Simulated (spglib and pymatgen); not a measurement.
This cell was written in a non-standard basis with a shifted origin.

```
Ti3Pt5
1.0
    5.45340     0.00000     0.00000
    2.72670    -5.49746     4.11208
    5.45340     0.00000    -8.22415
Pt Ti
10 6
Direct
  0.22881   0.17731   0.11873
  0.97008   0.89753   0.72884
  0.20021   0.20591   0.63303
  0.95894   0.48569   0.52292
  0.04710   0.89753   0.22884
  0.72881   0.17731   0.61873
  0.70021   0.20591   0.13303
  0.88192   0.48569   0.02292
  0.21451   0.69161   0.87588
  0.71451   0.69161   0.37588
  0.21451   0.69161   0.37588
  0.38205   0.98229   0.77122
  0.46341   0.40093   0.98054
  0.71451   0.69161   0.87588
  0.54697   0.40093   0.48054
  0.46561   0.98229   0.27122
```

Q: What is the symmetry of this crystal? Give space group, standard cell and sites.

A: Orthorhombic, point group mmm, Pearson symbol oI32; the primitive cell holds 16 atoms. Sites, in one of the equivalent choices of origin:

Space group Ibam (No. 72); a = 5.4534 Å, b = 10.9949 Å, c = 8.2241 Å, α = β = γ = 90.00°

| atom | site | symmetry | x | y | z |
|---|---|---|---|---|---|
| Ti | 8j | ..m | 0.2918 | 0.1453 | 0.0000 |
| Ti | 4a | 222 | 0.0000 | 0.0000 | 0.2500 |
| Pt | 8j | ..m | 0.2885 | 0.3970 | 0.0000 |
| Pt | 8g | .2. | 0.0000 | 0.2429 | 0.2500 |
| Pt | 4b | 222 | 0.0000 | 0.5000 | 0.2500 |

Coordinates from mp-30851 of the Materials Project (computed, not measured). Worked out with spglib and pymatgen to 0.01 Å.
